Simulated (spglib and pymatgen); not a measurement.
Space group C2/c (No. 15); a = 15.8347 Å, b = 6.3702 Å, c = 11.2081 Å, α = 90.00°, β = 128.30°, γ = 90.00°

```json
[
 {"atom": "Yb", "site": "8f", "symmetry": "1", "x": "0.4335", "y": "0.3251", "z": "0.0470"},
 {"atom": "Yb", "site": "8f", "symmetry": "1", "x": "0.1713", "y": "0.3774", "z": "0.3130"},
 {"atom": "Si", "site": "8f", "symmetry": "1", "x": "0.3299", "y": "0.4158", "z": "0.1874"},
 {"atom": "O", "site": "8f", "symmetry": "1", "x": "0.0185", "y": "0.4456", "z": "0.4725"},
 {"atom": "O", "site": "8f", "symmetry": "1", "x": "0.1822", "y": "0.0551", "z": "0.4481"},
 {"atom": "O", "site": "8f", "symmetry": "1", "x": "0.2161", "y": "0.3741", "z": "0.1561"},
 {"atom": "O", "site": "8f", "symmetry": "1", "x": "0.0855", "y": "0.0583", "z": "0.1589"},
 {"atom": "O", "site": "8f", "symmetry": "1", "x": "0.3960", "y": "0.2008", "z": "0.2107"}
]
```

Task: List the strongest reflections for Ag Kα radiation (λ = 0.560885 Å).

Result: Simulated powder pattern, Ag Kα, λ = 0.560885 Å (kinematic, ideal powder, no thermal factors, no anomalous dispersion; the 30 strongest lines at most, above 1 %, up to 2θ = 30°):

```json
[
 {"2θ (°)": "7.89", "I/Imax (%)": "20", "hkl": "(-1 1 2)"},
 {"2θ (°)": "8.00", "I/Imax (%)": "100", "hkl": "(-3 1 1)"},
 {"2θ (°)": "8.17", "I/Imax (%)": "9.1", "hkl": "(-4 0 2)"},
 {"2θ (°)": "8.30", "I/Imax (%)": "13", "hkl": "(-3 1 2)"},
 {"2θ (°)": "9.26", "I/Imax (%)": "11", "hkl": "(310)"},
 {"2θ (°)": "10.75", "I/Imax (%)": "36", "hkl": "(021)"},
 {"2θ (°)": "10.84", "I/Imax (%)": "34", "hkl": "(-1 1 3)"},
 {"2θ (°)": "11.29", "I/Imax (%)": "46", "hkl": "(202)"},
 {"2θ (°)": "11.56", "I/Imax (%)": "35", "hkl": "(-4 0 4)"},
 {"2θ (°)": "12.42", "I/Imax (%)": "22", "hkl": "(-6 0 2)"},
 {"2θ (°)": "12.88", "I/Imax (%)": "30", "hkl": "(221)"},
 {"2θ (°)": "13.76", "I/Imax (%)": "30", "hkl": "(-4 2 3)"},
 {"2θ (°)": "15.50", "I/Imax (%)": "6.5", "hkl": "(-7 1 4)"},
 {"2θ (°)": "16.32", "I/Imax (%)": "19", "hkl": "(511)"},
 {"2θ (°)": "16.36", "I/Imax (%)": "12", "hkl": "(-1 3 2)"},
 {"2θ (°)": "16.70", "I/Imax (%)": "17", "hkl": "(-7 1 5)"},
 {"2θ (°)": "16.96", "I/Imax (%)": "14", "hkl": "(-6 2 1)"},
 {"2θ (°)": "17.07", "I/Imax (%)": "9.0", "hkl": "(330)"},
 {"2θ (°)": "17.93", "I/Imax (%)": "8.9", "hkl": "(223)"},
 {"2θ (°)": "18.01", "I/Imax (%)": "6.4", "hkl": "(-5 1 6)"},
 {"2θ (°)": "18.31", "I/Imax (%)": "6.8", "hkl": "(-5 3 2)"},
 {"2θ (°)": "18.66", "I/Imax (%)": "19", "hkl": "(-2 2 5)"},
 {"2θ (°)": "19.24", "I/Imax (%)": "12", "hkl": "(-2 0 6)"},
 {"2θ (°)": "19.30", "I/Imax (%)": "6.8", "hkl": "(-8 2 3)"},
 {"2θ (°)": "19.36", "I/Imax (%)": "8.0", "hkl": "(-9 1 3)"},
 {"2θ (°)": "20.71", "I/Imax (%)": "7.6", "hkl": "(115)"},
 {"2θ (°)": "20.80", "I/Imax (%)": "6.6", "hkl": "(800)"},
 {"2θ (°)": "21.02", "I/Imax (%)": "6.9", "hkl": "(-5 1 7)"},
 {"2θ (°)": "23.14", "I/Imax (%)": "7.4", "hkl": "(-8 2 7)"},
 {"2θ (°)": "23.24", "I/Imax (%)": "6.3", "hkl": "(-8 0 8)+(-11 1 4)"}
]
```

Coordinates from mp-17702 of the Materials Project (computed, not measured). Worked out with spglib and pymatgen to 0.01 Å.
